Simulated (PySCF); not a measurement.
Gas-phase reaction: 5 GeH₂Cl₂ + 2 GeHCl = 3 GeCl₄ + 2 Ge₂H₆

Energies from PySCF, thermal terms from the rigid-rotor harmonic-oscillator model, ideal gas at 1 bar. † marks an energy on the PBE0/def2-TZVP geometry and frequencies; other levels use their own. MP2 and CCSD(T) freeze the core. All species are closed-shell singlets. B3LYP is the form with VWN-RPA correlation. Ge: all electrons, no relativistic terms. GeHCl: computed as isolated molecules; such fragments, hydroxides, amides, oligomers or adducts are transient or little studied in the gas. MP2 isn't extrapolated to the basis-set limit; its ΔH°(298 K) is -310.8 kJ in def2-SVP and -307.2 kJ in def2-TZVPP. CCSD(T) isn't extrapolated to the basis-set limit; its ΔH°(298 K) is -270.0 kJ in def2-SVP and -274.0 kJ in def2-TZVPP. The harmonic model lacks anharmonicity and excited electronic states, which grow with temperature; levels with a mode under 35 cm⁻¹ are left out. Internal rotation in Ge₂H₆ is treated as a harmonic vibration of one conformer, which makes the entropy rough.

```csv
level,"ΔE electronic, kJ","ΔH°(298 K), kJ","ΔS°(298 K), J/K","ΔG°(2000 K), kJ"
B3LYP/def2-TZVP†,-179,-170,-386,530
BLYP/def2-TZVP†,-147,-138,-386,562
CCSD(T)/def2-SVP†,-279,-270,-386,430
HF/def2-TZVP†,-167,-158,-386,543
MP2/def2-TZVPP†,-317,-307,-386,393
PBE0/def2-QZVP†,-249,-240,-386,461
PBE0/def2-TZVP,-255,-246,-386,454
r2SCAN/def2-TZVP†,-282,-273,-386,428
LDA/def2-TZVP†,-332,-323,-386,378
ωB97M-V/def2-TZVP†,-245,-236,-386,464
```
ΔH° is lowest at LDA/def2-TZVP† and highest at BLYP/def2-TZVP†. No reference value is set beside these.
